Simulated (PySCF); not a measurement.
Excitations are Tamm–Dancoff values on a coarser integration grid. The basis has no diffuse functions, so Rydberg states are missing or too high.

**C₂H₂Cl₂, SMILES `C(=C\Cl)/Cl` (charge 0, multiplicity 1)**

Calculation: r2SCAN-D4/def2-TZVP (PySCF).

HOMO: -6.41 eV
dipole moment: 0.00 D
LUMO: -1.46 eV
HOMO–LUMO gap: 4.95 eV
S1 excitation (TDA): 6.02 eV
S1 oscillator strength: 0.000
brightest of the four lowest singlets (TDA): 6.45 eV
T1 excitation (TDA): 3.73 eV
S1–T1 gap (TDA): 2.29 eV
vertical ionisation energy (Delta-SCF): 9.42 eV
total energy: -997.7361 Ha
cost: roughly 2.4 core-minutes

```xyz
6

Cl    -2.0996     0.4306    -0.0189
C     -0.5643    -0.3478     0.0183
C      0.5643     0.3478    -0.0182
Cl     2.0996    -0.4306     0.0189
H     -0.6036    -1.4274     0.0726
H      0.6036     1.4274    -0.0726
```
Charge 0, spin multiplicity 1.
